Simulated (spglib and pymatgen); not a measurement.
## TbAlB14: a form to analyse

Space group Imma (No. 74); a = 5.9139 Å, b = 10.4838 Å, c = 8.2679 Å, α = β = γ = 90.00°

```json
[
 {"atom": "Tb", "site": "4e", "symmetry": "mm2", "x": "0.0000", "y": "0.2500", "z": "0.3489"},
 {"atom": "Al", "site": "4d", "symmetry": ".2/m.", "x": "0.2500", "y": "0.2500", "z": "0.7500"},
 {"atom": "B", "site": "8h", "symmetry": "m..", "x": "0.0000", "y": "0.1674", "z": "0.0337"},
 {"atom": "B", "site": "8h", "symmetry": "m..", "x": "0.0000", "y": "0.1434", "z": "0.6267"},
 {"atom": "B", "site": "8h", "symmetry": "m..", "x": "0.0000", "y": "0.5901", "z": "0.1666"},
 {"atom": "B", "site": "16j", "symmetry": "1", "x": "0.1623", "y": "0.0603", "z": "0.1620"},
 {"atom": "B", "site": "16j", "symmetry": "1", "x": "0.2479", "y": "0.5797", "z": "0.0483"}
]
```

Primitive lattice vectors (Å):
```
-2.9569   5.2419   4.1340
 2.9569  -5.2419   4.1340
 2.9569   5.2419  -4.1340
```

Compute the reciprocal basis b1, b2, b3 (a_i·b_j = 2π δ_ij).

rows in 1/Å:
```
0.0000  0.5993  0.7599
1.0624  0.0000  0.7599
1.0624  0.5993  0.0000
```

Zone volume 0.9678 Å⁻³.

How many irreducible k-points remain of a Γ-centred 6×6×6 mesh, with time reversal?

46 of 216.

Structure: Materials Project mp-1201619, relaxed with DFT. (spglib and pymatgen; tolerance 0.01 Å.)
